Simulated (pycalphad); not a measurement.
Source of the numbers: pycalphad with the COST 507 light-alloy database (1999); pressure 1 atm. The data set is of 1999 and partly superseded. Amounts are mole fractions of atoms. Kinetics are ignored, which matters at the lower temperatures.

Task: Give the equilibrium state of Mn-47.55Ti (at.%) at 700 K.

Result: ALPHA_TIMN, fraction 0.842, with 50.0 Ti at.%; LAVES_C14, fraction 0.158, with 34.5 Ti at.%.

Task: Give the equilibrium state of Mn-47.55Ti (at.%) at 1250 K.

Result: BETA_TIMN, fraction 0.908, with 48.5 Ti at.%; LAVES_C14, fraction 0.092, with 38.1 Ti at.%.

Database names, with the compositions (at.%) that they take in these runs: LAVES_C14: Mn 60-66 Ti 34-40; BETA_TIMN: Mn 52 Ti 48; ALPHA_TIMN: Mn 50 Ti 50.
